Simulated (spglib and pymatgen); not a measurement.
NaEuCu₂F₈ structure problem

NaEuCu$_{2}$F$_{8}$: tetragonal, a = 5.5298 Å, b = 5.5298 Å, c = 10.3213 Å, α = 90.00°, β = 90.00°, γ = 90.00°.

Q: Compute d for (3 3 -1) and (331) and their interplanar angle.

A: d(3 3 -1) = 1.293 Å, d(331) = 1.293 Å, angle between normals 14.4°; both lie in the zone [1 -1 0].

Q: Give the spacings of the planes (-2 1 1) and (3 1 -2) and the angle between them.

A: d(-2 1 1) = 2.405 Å, d(3 1 -2) = 1.656 Å, angle between normals 136.6°; both lie in the zone [-3 -1 -5].

Q: Give the spacings of the planes (0 -1 1) and (3 -1 -1) and the angle between them.

A: d(0 -1 1) = 4.874 Å, d(3 -1 -1) = 1.724 Å, angle between normals 78.7°; both lie in the zone [233].

Coordinates from mp-1210237 of the Materials Project (computed, not measured). By spglib and pymatgen, symprec 0.01 Å.
